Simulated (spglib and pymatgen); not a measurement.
## Na3CoF6: one structure

An unreduced description of a crystal follows.

```
Na3CoF6
1.0
   10.14290    -2.17172     3.37113
    9.24184     2.25366     0.46759
    1.54294     7.53274     1.07403
Co F Na
2 12 6
Direct
  0.67516   0.75968   0.75953
  0.17516   0.75968   0.75953
  0.18646   0.17822   0.10422
  0.33522   0.37514   0.03645
  0.61998   0.03934   0.58749
  0.16386   0.34114   0.41484
  0.73034   0.48002   0.93157
  0.68521   0.19802   0.98865
  0.21292   0.79208   0.96390
  0.66511   0.32134   0.53041
  0.13740   0.72728   0.55516
  0.83019   0.55304   0.63363
  0.52013   0.96632   0.88543
  0.01510   0.14422   0.48261
  0.50921   0.67188   0.57456
  0.67516   0.75968   0.25953
  0.46367   0.72492   0.06706
  0.84111   0.84748   0.94450
  0.88665   0.79444   0.45200
  0.17516   0.75968   0.25953
```

Question: What is the symmetry of this crystal? Give space group, standard cell and sites.

Answer: Monoclinic, point group 2/m, Pearson symbol mP20; the primitive cell holds 20 atoms. Sites, in one of the equivalent choices of origin:

Space group P2₁/c (No. 14); a = 5.369 Å, b = 5.608 Å, c = 9.355 Å, α = 90.00°, β = 124.63°, γ = 90.00°

```
atom  site  symmetry       x       y       z
----  ----  --------  ------  ------  ------
Na      4e         1  0.7272  0.0613  0.2462
Na      2d        -1  0.5000  0.0000  0.5000
Co      2a        -1  0.0000  0.0000  0.0000
F       4e         1  0.2368  0.2745  0.0702
F       4e         1  0.1076  0.9476  0.2245
F       4e         1  0.3325  0.8225  0.0516
```

Coordinates from mp-1210465 of the Materials Project (computed, not measured). Worked out with spglib and pymatgen to 0.01 Å.
